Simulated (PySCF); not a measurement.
Gas-phase reaction: 2 GaH₃ + C₄H₈ (isobutene) ⇌ 2 GaH(CH₃)₂

Energies from PySCF, thermal terms from the rigid-rotor harmonic-oscillator model, ideal gas at 1 bar. † marks an energy on the PBE0/def2-TZVP geometry and frequencies; other levels use their own. CCSD(T) freezes the core. 6-31G* has spherical d functions here. All species are closed-shell singlets. B3LYP is the form with VWN-RPA correlation. Ga: all electrons, no relativistic terms. GaH₃, GaH(CH₃)₂: computed as isolated molecules; such fragments, hydroxides, amides, oligomers or adducts are transient or little studied in the gas. CCSD(T) isn't extrapolated to the basis-set limit.

| level | ΔH°(298 K), kJ |
|---|---|
| B3LYP/6-31G* | -171 |
| BLYP/def2-TZVP† | -168 |
| CCSD(T)/def2-SVP† | (withheld) |
| HF/6-31G* | (withheld) |
| HF/def2-TZVP† | -142 |
| PBE0/def2-QZVP† | (withheld) |
| PBE0/def2-SVP† | (withheld) |
| r2SCAN/def2-TZVP† | -200 |

### Question
Fill in the missing entries.

### Answer

- CCSD(T)/def2-SVP†, ΔH°(298 K), kJ: -157
- HF/6-31G*, ΔH°(298 K), kJ: -141
- PBE0/def2-QZVP†, ΔH°(298 K), kJ: -200
- PBE0/def2-SVP†, ΔH°(298 K), kJ: -188
